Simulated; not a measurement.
Molecule: SiBr3, net charge 0, doublet state. It need not be the lowest isomer of its formula. 
Coordinates optimised at B3LYP-D3(BJ)/def2-TZVP:
```xyz
4

Si     0.0168    -0.0327     0.6426
Br     2.0884    -0.2923    -0.1553
Br    -0.7880     1.9619     0.0345
Br    -1.3071    -1.6565    -0.1362
```
Charge 0, spin multiplicity 2.

Quantity: atomisation energy (electronic, to ground-state atoms), in kcal/mol. Cores are frozen in the correlated levels unless marked. Open shells are spin-unrestricted. No spin-orbit coupling. Frozen are the shells of the preceding noble gas and the d and f shells that filled before the atom's block. Non-relativistic. The coupled-cluster limit lacks core correlation, which all-electron functionals hold. CBS(X,Y): correlation extrapolated as X^-3; Hartree-Fock from the larger set.

```tsv
level	program	atomisation energy (kcal/mol)	minus last row
HF/def2-TZVPPD	unnamed code	163.9	-70.8
BLYP-D3(BJ)/def2-TZVPD	unnamed code + dftd3	232.7	-2.0
CAM-B3LYP/def2-TZVPD	unnamed code	223.6	-11.1
B2PLYP/def2-TZVPD	unnamed code	226.9	-7.8
RPA@PBE/def2-TZVPP	unnamed code	194.5	-40.2
RPA@PBE/def2-QZVPP	unnamed code	201.6	-33.1
MP2/def2-TZVPPD	unnamed code	235.7	1.0
MP2/def2-QZVPPD	unnamed code	241.9	7.2
RI-MP2/def2-TZVPP	unnamed code	234.7	0.0
SCS-MP2/6-31G	unnamed code	134.1	-100.6
SCS-MP2/def2-TZVPP	unnamed code	224.0	-10.7
CCSD/6-31G	unnamed code	136.1	-98.6
CCSD/CBS(def2-TZVPP,def2-QZVPP)	unnamed code	226.1	-8.6
CCSD(T)/def2-TZVPPD	unnamed code	222.3	-12.4
CCSD(T)/CBS(def2-TZVPPD,def2-QZVPPD)	unnamed code	234.7	0.0
```
